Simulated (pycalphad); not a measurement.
Computed with pycalphad from the COST 507 light-alloy database (1999), at 1 atm. The database dates from 1999; later assessments differ in places, in temperatures and in the compounds included. Phase fractions are per mole of atoms.

Problem. Compare equilibrium and Scheil-Gulliver solidification of Zr-2.641Al (wt.%).

Solution. Both start at the liquidus, 1747 °C. In full equilibrium the last liquid goes at 1598 °C (range 149 K), and at 1577 °C the alloy holds BCC_A2. With no diffusion in the solid (Scheil-Gulliver, steps of 4 K) the liquid lasts to an invariant point at 1376 °C (range 371 K), where the last 0.07 of it freezes; the solid then holds BCC_A2 0.97, AL3ZR5 0.03.

| last step ahead of the change, T (°C) | liquid left there | liquid composition there (wt.%) | solids forming below it |
|---|---|---|---|
| 1747 | 1.00 | 2.6 Al | BCC_A2 |
| 1376 | 0.07 | 11.1 Al | AL3ZR5 + BCC_A2 |
Solids once formed stay as they are in this model, so peritectic reactions do not proceed; the changes are located to one step.

BCC_A2 is bcc.
